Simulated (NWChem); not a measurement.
# C2H2BrCl; SMILES C=C(Cl)Br

All runs: NWChem. This build's default masses of Se (78.918 u) and Br (79.917 u) are each other's, which moves their modes by up to 0.6 %. Each level has its own optimisation; frequencies are unscaled.

For level PBE/def2-SVP:

```
Item                               Result
---------------------------------  ------
highest harmonic frequency (cm⁻¹)    3212
dipole (D)                           1.04
```

### Question
How do the values read with level PBE0/def2-SVP instead?

### Answer
- highest harmonic frequency (cm⁻¹): 3305
- dipole (D): 1.21
